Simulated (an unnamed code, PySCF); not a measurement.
Potential energy curve for NaH, singlet.

Computed with: UKS-B3LYP/3-21G = unrestricted B3LYP/3-21G in PySCF; RMP2/3-21G = PySCF 2.14.0 with restricted MP2 (frozen core)/3-21G; RKS-B3LYP/6-31G* = restricted B3LYP/6-31G*, spherical d run with PySCF; FCI = full CI/aug-cc-pVQZ, frozen core (unnamed code).

Energies relative to the lowest point of each curve near equilibrium, in kJ/mol; the last columns give the difference from FCI:

| R / Å | UKS-B3LYP/3-21G | RMP2/3-21G | RKS-B3LYP/6-31G* | FCI | UKS-B3LYP/3-21G − FCI | RMP2/3-21G − FCI | RKS-B3LYP/6-31G* − FCI |
|---|---|---|---|---|---|---|---|
| 1.41 | 91.0 | 106.9 | 93.7 | 109.0 | -18.0 | -2.1 | -15.4 |
| 1.53 | 45.3 | 55.6 | 45.0 | 55.0 | -9.7 | 0.6 | -9.9 |
| 1.64 | 20.0 | 26.5 | 18.8 | 25.0 | -5.0 | 1.5 | -6.2 |
| 1.70 | 11.2 | 16.0 | 10.0 | 14.5 | -3.3 | 1.5 | -4.5 |
| 1.76 | 5.2 | 8.5 | 4.2 | 7.3 | -2.0 | 1.2 | -3.0 |
| 1.82 | 1.6 | 3.6 | 1.1 | 2.7 | -1.1 | 0.9 | -1.7 |
| 1.89 | 0.0 | 0.6 | 0.0 | 0.3 | -0.3 | 0.3 | -0.3 |
| 1.93 | 0.1 | 0.0 | 0.5 | 0.0 | 0.1 | 0.0 | 0.5 |
| 1.98 | 1.2 | 0.3 | 2.0 | 0.6 | 0.6 | -0.4 | 1.4 |
| 2.07 | 5.3 | 3.1 | 6.8 | 4.0 | 1.3 | -0.9 | 2.9 |
| 2.22 | 16.8 | 12.9 | 19.2 | 14.1 | 2.7 | -1.2 | 5.1 |
| 2.37 | 32.0 | 26.9 | 35.0 | 27.7 | 4.3 | -0.8 | 7.3 |
| 2.53 | 50.5 | 44.7 | 53.6 | 44.2 | 6.3 | 0.6 | 9.4 |
| 2.85 | 89.2 | 83.8 | 92.1 | 78.3 | 10.9 | 5.4 | 13.7 |
| 3.13 | 117.1 | 117.9 | 124.0 | 106.2 | 10.9 | 11.7 | 17.8 |
| 3.45 | 140.6 | 153.9 | 156.9 | 133.3 | 7.3 | 20.6 | 23.6 |
| 3.78 | 157.5 | 186.2 | 186.3 | 154.7 | 2.8 | 31.5 | 31.5 |
| 4.19 | 171.2 | 218.8 | 216.4 | 171.9 | -0.6 | 46.9 | 44.6 |
| 4.63 | 180.1 | 243.7 | 241.9 | 181.2 | -1.1 | 62.6 | 60.7 |
| 5.15 | 185.7 | 259.0 | 264.5 | 185.6 | 0.1 | 73.4 | 78.9 |
| 5.66 | 188.0 | 258.0 | 280.7 | 187.2 | 0.8 | 70.8 | 93.5 |
| 6.69 | 189.5 | 213.0 | 300.6 | 188.0 | 1.5 | 25.1 | 112.6 |
| 7.53 | 189.9 | 153.2 | 308.8 | 188.1 | 1.9 | -34.8 | 120.8 |

UKS-B3LYP/3-21G is furthest from FCI at 1.41 (-18.0 kJ/mol, below); its mean absolute difference over the points is 4.0 kJ/mol.

RMP2/3-21G is furthest from FCI at 5.15 (73.4 kJ/mol, above); its mean absolute difference over the points is 17.2 kJ/mol.

RKS-B3LYP/6-31G* is furthest from FCI at 7.53 (120.8 kJ/mol, above); its mean absolute difference over the points is 28.9 kJ/mol.

The unrestricted determinant behind UKS-B3LYP/3-21G is spin-contaminated at 2.85 to 7.53 Å (<S²> up to 1.0, against 0.00 for a pure singlet). The restricted form behind RMP2/3-21G, RKS-B3LYP/6-31G* keeps the bonding electrons paired and can't separate into open-shell fragments.
